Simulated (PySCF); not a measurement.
Gas-phase reaction: 2 GaI3 + 2 Ga2O = 6 GaI + O2

Method: PySCF energies (xtb for GFN2) plus ideal-gas RRHO corrections (1 bar). † marks an energy on the PBE0/def2-TZVP geometry and frequencies; other levels use their own. MP2 and CCSD(T) freeze the core. Open shells (unrestricted): O2 (multiplicity 3); the rest are closed-shell singlets. GFN2 has no spin-polarisation term. B3LYP is the form with VWN-RPA correlation. I: scalar-relativistic def2 core potential, no spin-orbit coupling. Ga: all electrons, no relativistic terms. MP2 isn't extrapolated to the basis-set limit. CCSD(T) isn't extrapolated to the basis-set limit.

B3LYP/def2-TZVP† gives ΔH°(298 K) = 581 kJ.

**Question.** What do MP2/def2-TZVPP†, CCSD(T)/def2-TZVPP†, GFN2-xTB give?

**Answer.** MP2/def2-TZVPP†: 830 kJ; CCSD(T)/def2-TZVPP†: 744 kJ; GFN2-xTB: 992 kJ. For scale, ΔH°(298 K) is 581 kJ at this level, 683 kJ at ωB97M-V/def2-TZVP†, and runs from 534 to 992 kJ over the 18 levels computed.
